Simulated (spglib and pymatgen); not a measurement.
## HoNi4B structure problem

```cif
data_B2Ho2Ni8
_chemical_formula_sum 'Ho2 Ni8 B2'
_space_group_name_H-M_alt 'P6/mmm'
_space_group_IT_number 191
_space_group_name_Hall '-P 6 2'
_cell_length_a 4.91850
_cell_length_b 4.91850
_cell_length_c 6.87657
_cell_angle_alpha 90.000
_cell_angle_beta 90.000
_cell_angle_gamma 120.000
loop_
_atom_site_label
_atom_site_type_symbol
_atom_site_symmetry_multiplicity
_atom_site_Wyckoff_symbol
_atom_site_fract_x
_atom_site_fract_y
_atom_site_fract_z
_atom_site_occupancy
Ho1 Ho 1 b 0.00000 0.00000 0.50000 1
Ho2 Ho 1 a 0.00000 0.00000 0.00000 1
Ni1 Ni 6 i 0.50000 0.50000 0.20860 1
Ni2 Ni 2 d 0.33333 0.66667 0.50000 1
B1 B 2 c 0.33333 0.66667 0.00000 1
```

List the strongest reflections for Cu Kα1 radiation (λ = 1.54056 Å).

Simulated powder pattern, Cu Kα1, λ = 1.54056 Å (kinematic, ideal powder, no thermal factors, no anomalous dispersion; the 30 strongest lines at most, above 1 %, up to 2θ = 90°):

```
2θ (°)  I/Imax (%)         hkl
------  ----------  ----------
20.84           15  (1 0 -1 0)
25.89          3.8      (0002)
33.47           92  (1 0 -1 2)
36.51           32  (1 1 -2 0)
38.86          9.9  (1 1 -2 1)
39.27           11      (0003)
42.41           74  (2 0 -2 0)
44.50          7.5  (2 0 -2 1)
44.87          6.6  (1 0 -1 3)
45.30          100  (1 1 -2 2)
53.24           13      (0004)
57.17          2.7  (2 1 -3 0)
57.79          5.6  (1 0 -1 4)
59.17          5.7  (2 0 -2 3)
63.78           29  (2 1 -3 2)
65.71          5.7  (3 0 -3 0)
66.28           15  (1 1 -2 4)
67.28          1.8  (3 0 -3 1)
70.31           16  (2 0 -2 4)
71.56          2.9  (2 1 -3 3)
71.88           24  (3 0 -3 2)
77.58           20  (2 2 -4 0)
79.84          2.7  (1 1 -2 5)
81.91          4.5  (2 1 -3 4)
83.41          1.2  (2 2 -4 2)
83.63          7.8  (2 0 -2 5)
84.46          1.7      (0006)
87.17           12  (3 1 -4 2)
88.21          3.2  (1 0 -1 6)
89.44          7.1  (3 0 -3 4)
```

The structure is the DFT-relaxed one (GGA, GGA+U or r2SCAN) of Materials Project entry mp-10398. (spglib and pymatgen; tolerance 0.01 Å.)
